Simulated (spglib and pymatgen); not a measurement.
Ti2HC in R-3m

```cif
data_C3H3Ti6
_chemical_formula_sum 'Ti6 H3 C3'
_space_group_name_H-M_alt 'R-3m :H'
_space_group_IT_number 166
_space_group_name_Hall '-R 3 2"'
_cell_length_a 3.09656
_cell_length_b 3.09656
_cell_length_c 14.38464
_cell_angle_alpha 90.000
_cell_angle_beta 90.000
_cell_angle_gamma 120.000
loop_
_atom_site_label
_atom_site_type_symbol
_atom_site_symmetry_multiplicity
_atom_site_Wyckoff_symbol
_atom_site_fract_x
_atom_site_fract_y
_atom_site_fract_z
_atom_site_occupancy
Ti1 Ti 6 c 0.00000 0.00000 0.24394 1
H1 H 3 a 0.00000 0.00000 0.00000 1
C1 C 3 b 0.00000 0.00000 0.50000 1
```

Task: How many optical modes are there at Γ, of which symmetry, and which show in IR and Raman spectra?

Result: Point group -3m, 4 atoms in the primitive cell, 12 modes. Γ = A1g + Eg + 3A2u + 3Eu. Acoustic: A2u + Eu. IR active: 2A2u + 2Eu. Raman active: A1g + Eg. Silent: none. (Labels as in phonopy's character tables, standard setting.)

Task: Which tensor components does the point group allow?

Result: 
| Item | Value |
|---|---|
| Point group | -3m |
| Centre of inversion | yes |
| Chiral (Sohncke) group | no |
| Spontaneous polarisation | forbidden |
| Dielectric tensor | 2 independent; non-zero ε11, ε22, ε33 |
| Piezoelectric tensor | all zero |
| Elastic tensor | 6 independent; non-zero C11, C12, C13, C14, C22, C23, C24, C33, C44, C55, C56, C66 |

(Cartesian frame: a along x, b in the xy plane; Voigt indices.)

Coordinates from mp-1217074 of the Materials Project (computed, not measured). (spglib and pymatgen; tolerance 0.01 Å.)
